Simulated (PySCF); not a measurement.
Gas-phase reaction: GeHCl + 3 H = GeH₃ + HCl

Energies from PySCF, thermal terms from the rigid-rotor harmonic-oscillator model, ideal gas at 1 bar. † marks an energy on the PBE0/def2-TZVP geometry and frequencies. MP2 freezes the core. Open shells (unrestricted): H (multiplicity 2), GeH₃ (multiplicity 2); the rest are closed-shell singlets. Ge: all electrons, no relativistic terms. GeHCl, GeH₃: computed as isolated molecules; such fragments, hydroxides, amides, oligomers or adducts are transient or little studied in the gas. MP2 isn't extrapolated to the basis-set limit.

MP2/def2-SVP† gives ΔH°(298 K) = -541 kJ.

Q: What do MP2/def2-TZVPP†, M06-2X/def2-TZVP†, HF/def2-TZVP† give?

A: MP2/def2-TZVPP†: -554 kJ; M06-2X/def2-TZVP†: -562 kJ; HF/def2-TZVP†: -456 kJ. For scale, ΔH°(298 K) is -541 kJ at this level, -564 kJ at ωB97M-V/def2-TZVP†, and runs from -613 to -439 kJ over the 20 levels computed.
